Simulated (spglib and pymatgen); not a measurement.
The cell below is in an arbitrary setting: basis, origin, orientation and order of atoms are not standard.

```
DyMgAu
1.0
    0.90474    -6.15719    -4.29440
    2.45681     0.01619     7.15089
    2.20744    -7.52287    11.25115
Au Dy Mg
3 3 3
Direct
  0.94695   0.37745   0.39319
  0.61361   0.71078   0.39319
  0.78028   0.04411   0.89319
  0.36872   0.63255   0.89319
  0.78028   0.45567   0.89319
  0.19184   0.04411   0.89319
  0.52688   0.29071   0.39319
  0.28028   0.79751   0.39319
  0.03368   0.04411   0.39319
```

Task: Determine the space group and list the independent atoms.

Result: Hexagonal, point group -6m2, Pearson symbol hP9; the primitive cell holds 9 atoms. Sites, in one of the equivalent choices of origin:

Space group P-62m (No. 189); a = b = 7.5612 Å, c = 4.0670 Å, α = β = 90.00°, γ = 120.00°

| atom | site | symmetry | x | y | z |
|---|---|---|---|---|---|
| Dy | 3f | m2m | 0.0000 | 0.5884 | 0.0000 |
| Mg | 3g | m2m | 0.7534 | 0.7534 | 0.5000 |
| Au | 2d | -6.. | 0.3333 | 0.6667 | 0.5000 |
| Au | 1a | -62m | 0.0000 | 0.0000 | 0.0000 |

Coordinates from mp-1205756 of the Materials Project (computed, not measured). Worked out with spglib and pymatgen to 0.01 Å.
